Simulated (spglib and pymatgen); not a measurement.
Total pair distribution g(r) of the ideal crystal, all pairs weighted alike, broadened by a Gaussian of σ = 0.08 Å:

```csv
r (Å),g(r)
2.9,0.00
3.0,0.18
3.1,1.94
3.2,5.54
3.3,4.93
3.4,1.36
3.5,0.23
3.6,0.44
3.7,0.59
3.8,0.90
3.9,1.40
4.0,1.15
4.1,0.97
4.2,1.14
4.3,1.41
4.4,1.97
4.5,1.53
4.6,0.50
4.7,0.36
4.8,0.44
4.9,0.17
5.0,0.31
5.1,0.60
5.2,0.53
5.3,0.67
5.4,1.10
5.5,1.73
5.6,1.40
5.7,1.13
5.8,1.05
5.9,0.62
6.0,0.46
```

Q: Which structure gives this pair distribution?
A) In2Te3, R-3m, hexagonal axes (No. 166), a = b = 4.3482 Å, c = 29.3671 Å, α = β = 90.00°, γ = 120.00°
B) Nd2Te3, Pnma (No. 62), a = 12.3562 Å, b = 4.4379 Å, c = 12.0768 Å, α = β = γ = 90.00°
C) Bi8Te9, R-3m, hexagonal axes (No. 166), a = b = 4.4829 Å, c = 104.6882 Å, α = β = 90.00°, γ = 120.00°
D) BeTe, P6₃mc (No. 186), a = b = 3.9966 Å, c = 6.5868 Å, α = β = 90.00°, γ = 120.00°

A: B, Nd2Te3, Pnma (No. 62), a = 12.3562 Å, b = 4.4379 Å, c = 12.0768 Å, α = β = γ = 90.00°

Other candidates: In2Te3, DFT-relaxed, Materials Project mp-1068510; Bi8Te9, DFT-relaxed, Materials Project mp-580062; BeTe, DFT-relaxed, Materials Project mp-1183441.

Coordinates from mp-16380 of the Materials Project (computed, not measured). Analysis: spglib and pymatgen, 0.01 Å.
